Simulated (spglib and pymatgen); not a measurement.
```cif
data_Al16Ca2Fe8
_chemical_formula_sum 'Ca2 Al16 Fe8'
_space_group_name_H-M_alt 'I4/mmm'
_space_group_IT_number 139
_space_group_name_Hall '-I 4 2'
_cell_length_a 8.76470
_cell_length_b 8.76470
_cell_length_c 5.09987
_cell_angle_alpha 90.000
_cell_angle_beta 90.000
_cell_angle_gamma 90.000
loop_
_atom_site_label
_atom_site_type_symbol
_atom_site_symmetry_multiplicity
_atom_site_Wyckoff_symbol
_atom_site_fract_x
_atom_site_fract_y
_atom_site_fract_z
_atom_site_occupancy
Ca1 Ca 2 a 0.00000 0.00000 0.00000 1
Al1 Al 8 i 0.00000 0.33793 0.00000 1
Al2 Al 8 j 0.00000 0.22845 0.50000 1
Fe1 Fe 8 f 0.25000 0.25000 0.25000 1
```

Question: Describe the stacking of atomic layers parallel to (101) and the surface mesh of an ideal cut.

Answer: Surface mesh 6.702 Å × 6.702 Å, angle 98.3°, area 44.44 Å². The stacking repeats (up to a lateral shift) every 4.408 Å. Layers (atoms within 0.1 Å grouped), per mesh:

```json
[
 {"layer": "1", "height (Å)": "0.00", "atoms": "Al2 Ca Fe2", "gap to next (Å)": "1.20"},
 {"layer": "2", "height (Å)": "1.20", "atoms": "Al", "gap to next (Å)": "0.29"},
 {"layer": "3", "height (Å)": "1.49", "atoms": "Al", "gap to next (Å)": "0.71"},
 {"layer": "4", "height (Å)": "2.20", "atoms": "Fe2 Al2", "gap to next (Å)": "0.71"},
 {"layer": "5", "height (Å)": "2.92", "atoms": "Al", "gap to next (Å)": "0.29"},
 {"layer": "6", "height (Å)": "3.21", "atoms": "Al", "gap to next (Å)": "1.20"}
]
```

Coordinates from mp-1104462 of the Materials Project (computed, not measured). (spglib and pymatgen; tolerance 0.01 Å.)
